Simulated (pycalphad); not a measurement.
An equivalent pycalphad script:

```python
from pycalphad import Database, equilibrium, calculate, variables as v
import numpy as np
db = Database('COST507.tdb')
comps = ['MG', 'ZN', 'VA']
phases = ['HCP_A3', 'HCP_ZN', 'LAVES_C14', 'LIQUID', 'MG2ZN11', 'MG2ZN3', 'MG7ZN3', 'MGZN', 'MGZN2']
eq = equilibrium(db, comps, phases, {v.X('ZN'): 0.872, v.T: np.arange(1150, 349, -25), v.P: 101325, v.N: 1}, output=['HM', 'SM'])
```

Computed with pycalphad from the COST 507 light-alloy database (1999), at 1 atm. These are 1990s assessments: newer ones move some temperatures and phases. Amounts are mole fractions of atoms. Kinetics are ignored, which matters at the lower temperatures.

Results at three of the temperatures:

```
T = 1100.00 K, P = 101325 Pa, N = 1 mol of atoms
G = -71314 J/mol, H = 28260 J/mol, S = 90.52 J/(mol K)  (SER reference)
chemical potentials (J/mol): Mg -85045, Zn -69299
phase             fraction      x(Mg)      x(Zn)
LIQUID              1.0000     0.1280     0.8720
```

```
T = 800.00 K, P = 101325 Pa, N = 1 mol of atoms
G = -45671 J/mol, H = 18121 J/mol, S = 79.74 J/(mol K)  (SER reference)
chemical potentials (J/mol): Mg -60029, Zn -43563
phase             fraction      x(Mg)      x(Zn)
LIQUID              1.0000     0.1280     0.8720
```

```
T = 375.00 K, P = 101325 Pa, N = 1 mol of atoms
G = -19696 J/mol, H = -2751 J/mol, S = 45.19 J/(mol K)  (SER reference)
chemical potentials (J/mol): Mg -45931, Zn -15846
phase             fraction      x(Mg)      x(Zn)
MG2ZN11             0.8320     0.1538     0.8462
HCP_ZN              0.1680   2.08e-05     1.0000
```

Changes of the phase set, refined by bisection:

```
T (K)        phases above        phases below
-----  ------------------  ------------------
733.9              liquid  LAVES_C14 + liquid
654.3  LAVES_C14 + liquid    liquid + MG2ZN11
640.4    liquid + MG2ZN11  hcp (Zn) + MG2ZN11
```

Database names, with the compositions (at.%) that they take in these runs: LAVES_C14: Zn 67 Mg 33; MG2ZN11: Zn 85 Mg 15. HCP_ZN is hcp (Zn).
